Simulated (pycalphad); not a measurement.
**Effect of Sn content in Al-Sn-Zn**

Computed with pycalphad from the COST 507 light-alloy database (1999), at 1 atm. These are 1990s assessments: newer ones move some temperatures and phases. Amounts are mole fractions of atoms.

One of these alloys has its liquidus at 601 °C, its solidus at 198 °C, and holds FCC_A1 0.87, HCP_ZN 0.11, BCT_A5 0.02 at 152 °C. Which?
A. Al-6.73Sn-13.66Zn (at.%)
B. Al-13.46Sn-13.66Zn (at.%)
C. Al-2.24Sn-13.66Zn (at.%)
D. Al-8.97Sn-13.66Zn (at.%)

C, Al-2.24Sn-13.66Zn (at.%). The others: Al-6.73Sn-13.66Zn (at.%), liquidus 586, solidus 198; Al-8.97Sn-13.66Zn (at.%), liquidus 580, solidus 198; Al-13.46Sn-13.66Zn (at.%), liquidus 570, solidus 198

FCC_A1 is fcc; HCP_ZN is hcp (Zn); BCT_A5 is bct (Sn).
